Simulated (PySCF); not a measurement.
Excitations are Tamm–Dancoff values on a coarser integration grid. The basis has no diffuse functions, so Rydberg states are missing or too high.

Cartesian coordinates (Å):
SMILES: O=C=CO
```xyz
6

O      2.1550    -0.3181     0.5626
C      1.0898    -0.0628     0.1756
C     -0.1106     0.2380    -0.2793
O     -1.1779    -0.6279    -0.0602
H     -0.2300     1.1048    -0.9162
H     -1.7368    -0.2620     0.6364
```
Charge 0, multiplicity 1.

Q: Estimate the S1 excitation (TDA), S1–T1 gap (TDA) and HOMO–LUMO gap that PBE-D3(BJ)/def2-TZVP // B3LYP-D3(BJ)/def2-TZVP in PySCF 2.14.0 returns for this input.

A: 
The S1 excitation (TDA) is 2.94 eV and the S1–T1 gap (TDA) is 0.48 eV. The HOMO–LUMO gap is 2.77 eV.
